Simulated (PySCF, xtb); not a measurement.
SnH2FCl, SMILES [F][SnH2][Cl].

GFN2-xTB (xtb 6.7.1) at its own geometry gives an orbital gap of 4.86 eV and a dipole moment of 3.50 D.

The structure is a stationary point at r2SCAN-D4/def2-TZVP. The def2 effective core potentials stand for the cores of Sn; spin–orbit coupling is left out.

**Question.** What does ωB97X/def2-TZVPD (PySCF) give? (An estimate is asked for; the answer gives what the named calculation found.)

**Answer.** gap 12.29 eV (levels -11.57 and 0.73 eV), dipole 3.12 D.
